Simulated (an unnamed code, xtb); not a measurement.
This singlet lies 1.08 eV below the relaxed triplet at the level frozen-core CCSD(T)/cc-pVTZ // B3LYP-D3(BJ)/def2-TZVP (unnamed code).

Species: CH4Ge, SMILES `[CH3][GeH]` (lower singlet) (charge 0, multiplicity 1).

### Question
Give a relaxed geometry from GFN2-xTB (xtb 6.7.1).

### Answer
the end point of this relaxation (outside a Z-matrix the atoms follow the SMILES, hydrogens last).
Cartesian coordinates (Å) in one orientation:
```xyz
6

C     -0.560    -0.008    -0.019
Ge     1.223    -0.916    -0.311
H     -0.674     0.278     1.026
H     -1.398    -0.653    -0.288
H     -0.627     0.900    -0.618
H      2.037     0.399     0.210
```
